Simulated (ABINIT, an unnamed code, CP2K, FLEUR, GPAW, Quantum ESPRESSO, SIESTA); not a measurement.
## One structure in several programs: NbP2 (P1, 6 atoms in the cell)

Self-consistent single point.

```yaml
crystal:
  lattice:
    - [4.44400, -1.65186, 0.00000]
    - [4.44400, 1.65186, 0.00000]
    - [-3.68225, 0.00000, 6.62290]
  atoms:
    - { symbol: Nb, position: [0.84296, 0.83170, 0.79699] }
    - { symbol: Nb, position: [0.16677, 0.15932, 0.19706] }
    - { symbol: P, position: [0.60276, 0.59334, 0.90228] }
    - { symbol: P, position: [0.40382, 0.40593, 0.10188] }
    - { symbol: P, position: [0.12277, 0.14174, 0.52829] }
    - { symbol: P, position: [0.86092, 0.86797, 0.47349] }
```

All programs got the same cell, k-point mesh and kind of occupations (in the unnamed code's words: kpoints.mp_grid.grid = 6 6 3; scf.occupations.method = fermi_dirac; scf.occupations.width = 0.0073 Ry); potentials, basis and cutoffs are each program's usual ones.

```json
[
 {"code": "SIESTA", "model": "LDA PW92, numerical atomic orbitals DZP, PseudoDojo LDA standard norm-conserving potentials (rewritten from UPF to PSML)", "pressure (GPa)": "-7.77", "largest force (eV/Å)": "1.013", "k-points": "60", "cutoff": "grid 400 Ry"},
 {"code": "ABINIT", "model": "LDA (PW92), norm-conserving pseudopotentials (PseudoDojo nc-sr-04 LDA standard)", "pressure (GPa)": "-7.96", "largest force (eV/Å)": "0.993", "k-points": "56", "cutoff": "1116 eV"},
 {"code": "Quantum ESPRESSO", "model": "LDA (PZ), GBRV 1.5 ultrasoft (LDA) pseudopotentials", "pressure (GPa)": "-7.91", "largest force (eV/Å)": "0.994", "k-points": "56", "cutoff": "40 Ry"},
 {"code": "unnamed code", "model": "LDA (PW92), PAW files made with PBE", "pressure (GPa)": "-7.87", "largest force (eV/Å)": "0.994", "k-points": "56", "cutoff": "default"},
 {"code": "CP2K", "model": "LDA (Pade form), GPW, DZVP-MOLOPT-SR-GTH basis, GTH-PADE potentials (GTH_POTENTIALS)", "pressure (GPa)": "-8.44", "largest force (eV/Å)": "0.995", "k-points": "56", "cutoff": "grid 500 Ry"},
 {"code": "GPAW", "model": "LDA (Perdew-Wang 92), GPAW PAW datasets LDA (gpaw-data 1.0.1)", "pressure (GPa)": "-8.19", "largest force (eV/Å)": "0.991", "k-points": "56", "cutoff": "600 eV"},
 {"code": "FLEUR", "model": "LDA (Perdew-Zunger), all-electron FLAPW (FLEUR), scalar-relativistic valence", "pressure (GPa)": "–", "largest force (eV/Å)": "0.996", "k-points": "56", "cutoff": "Kmax 4.1 1/bohr"}
]
```

Size of the force on each atom (eV/Å): Sizes of forces hide their directions.

```json
[
 {"code": "SIESTA", "Nb1": "0.552", "Nb2": "1.013", "P3": "0.370", "P4": "0.380", "P5": "0.499", "P6": "0.218"},
 {"code": "ABINIT", "Nb1": "0.644", "Nb2": "0.993", "P3": "0.253", "P4": "0.509", "P5": "0.481", "P6": "0.152"},
 {"code": "Quantum ESPRESSO", "Nb1": "0.650", "Nb2": "0.994", "P3": "0.256", "P4": "0.505", "P5": "0.492", "P6": "0.162"},
 {"code": "unnamed code", "Nb1": "0.648", "Nb2": "0.994", "P3": "0.254", "P4": "0.507", "P5": "0.490", "P6": "0.161"},
 {"code": "CP2K", "Nb1": "0.663", "Nb2": "0.995", "P3": "0.256", "P4": "0.470", "P5": "0.472", "P6": "0.168"},
 {"code": "GPAW", "Nb1": "0.658", "Nb2": "0.991", "P3": "0.251", "P4": "0.515", "P5": "0.508", "P6": "0.189"},
 {"code": "FLEUR", "Nb1": "0.644", "Nb2": "0.996", "P3": "0.259", "P4": "0.500", "P5": "0.496", "P6": "0.163"}
]
```

A dash marks a value that a program does not give, or that is left out as unsure.

The spread over the programs that give each value: pressure within 0.67 GPa; largest force within 0.022 eV/Å.

The starting cell comes from a database of computed structures (which also holds hypothetical and non-ambient phases and stackings), without a prior relaxation at this level. Its atoms were displaced at random from the sites of space group no. 12. On the unnamed code's run: Spin polarisation is off. In the base run, with a pressure of about -8 GPa the cell is away from its equilibrium volume at this level.

**Question.** Why do the programs differ, and what cannot be compared?

**Answer.** Differences of this kind can come from the potentials, where these differ, and from what each basis and cutoff leave unconverged. The zero of total energies and Fermi levels follows the potentials and each program's conventions, so they are not compared here. SIESTA and CP2K use small atom-centred bases, whose incompleteness enters pressures, forces and empty levels differently from a plane-wave cutoff. FLEUR treats all electrons, but the usual bases taken here (sphere radii, linearisation, local orbitals, empty states) were not tested for convergence, so the values are no reference for the others. The unnamed code's pressure is given at a fixed set of plane waves, as the other plane-wave codes print theirs. The unnamed code's smearing width was typed in Ry to four decimals, so it matches the others to a few per cent. The same LDA comes in different parametrisations, which differ slightly. The programs reduce the same mesh by symmetry to different extents, which changes the work and not the result. In the force vectors, SIESTA (by 0.167) lies more than 0.08 eV/Å from the median of the plane-wave programs.

The unnamed code is a program for electronic structure.

Keys are those of the unnamed code.
